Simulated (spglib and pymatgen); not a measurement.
```
NiH2O2
1.0
    2.74143    -1.57569     0.00000
    2.74143     1.57569     0.00000
   -0.50002     0.00000     7.61789
Ni H O
1 2 2
Direct
  0.10232   0.89768   0.00000
  0.76614   0.51284   0.73989
  0.48716   0.23386   0.26011
  0.75937   0.55147   0.86642
  0.44853   0.24063   0.13358
```

### Question
Give the reciprocal lattice vectors (with 2π) and the volume of the Brillouin zone.

### Answer
rows in 1/Å:
```
 1.1460  -1.9938   0.0752
 1.1460   1.9938   0.0752
 0.0000   0.0000   0.8248
```

Zone volume 3.769 Å⁻³.

### Question
How many irreducible k-points remain of a Γ-centred 12×12×6 mesh, with time reversal?

### Answer
242 of 864.

Structure: Materials Project mp-626843, relaxed with DFT. (spglib and pymatgen; tolerance 0.01 Å.)
